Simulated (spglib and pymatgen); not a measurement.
Total pair distribution g(r) of the ideal crystal, all pairs weighted alike, broadened by a Gaussian of σ = 0.08 Å:

| r (Å) | g(r) |
|---|---|
| 2.4 | 0.00 |
| 2.5 | 0.03 |
| 2.6 | 0.53 |
| 2.7 | 2.35 |
| 2.8 | 2.27 |
| 2.9 | 0.91 |
| 3.0 | 0.60 |
| 3.1 | 1.60 |
| 3.2 | 5.70 |
| 3.3 | 5.27 |
| 3.4 | 1.21 |
| 3.5 | 0.08 |
| 3.6 | 0.13 |
| 3.7 | 0.37 |
| 3.8 | 0.22 |
| 3.9 | 0.03 |
| 4.0 | 0.00 |
| 4.1 | 0.00 |
| 4.2 | 0.03 |
| 4.3 | 0.42 |
| 4.4 | 1.22 |
| 4.5 | 1.24 |
| 4.6 | 1.69 |
| 4.7 | 1.23 |
| 4.8 | 0.32 |
| 4.9 | 0.66 |
| 5.0 | 0.73 |
| 5.1 | 0.18 |
| 5.2 | 0.10 |
| 5.3 | 0.80 |
| 5.4 | 1.87 |
| 5.5 | 2.31 |
| 5.6 | 3.77 |
| 5.7 | 3.54 |
| 5.8 | 1.05 |
| 5.9 | 0.56 |
| 6.0 | 0.46 |

Task: To which candidate does the pair distribution belong?
A) YSnRh, P-62m (No. 189), a = b = 7.5877 Å, c = 3.7867 Å, α = β = 90.00°, γ = 120.00°
B) YInRh, P-62m (No. 189), a = b = 7.4718 Å, c = 3.9435 Å, α = β = 90.00°, γ = 120.00°
C) YIn5Rh, P4/mmm (No. 123), a = b = 4.6378 Å, c = 7.4429 Å, α = β = γ = 90.00°
D) YSi2Rh3, P6/mmm (No. 191), a = b = 5.4719 Å, c = 3.6037 Å, α = β = 90.00°, γ = 120.00°

Result: C, YIn5Rh, P4/mmm (No. 123), a = b = 4.6378 Å, c = 7.4429 Å, α = β = γ = 90.00°

Other candidates: YSi2Rh3, DFT-relaxed, Materials Project mp-30028; YSnRh, DFT-relaxed, Materials Project mp-1078827; YInRh, DFT-relaxed, Materials Project mp-31347.

Coordinates from mp-1206242 of the Materials Project (computed, not measured). Analysis: spglib and pymatgen, 0.01 Å.
